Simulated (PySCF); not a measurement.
B3LYP has the VWN-RPA correlation part, as in Gaussian. 

Cartesian coordinates (Å):
SMILES: [SiH][SiH3]
```xyz
6

Si     1.6720    -0.5845     0.6635
Si    -0.5808     0.0131     0.1027
H      2.1302     0.1374    -0.5983
H     -0.7069     1.4855    -0.0749
H     -0.9211    -0.6371    -1.1943
H     -1.5933    -0.4143     1.1013
```
Charge 0, multiplicity 1.

Q: What is the computed total energy, HOMO and dipole moment (B3LYP-D3(BJ)/def2-TZVP run with PySCF 2.14.0)?

A: 
| Property | Value |
|---|---|
| total energy | -581.3779 Ha |
| HOMO | -6.46 eV |
| dipole moment | 0.27 D |
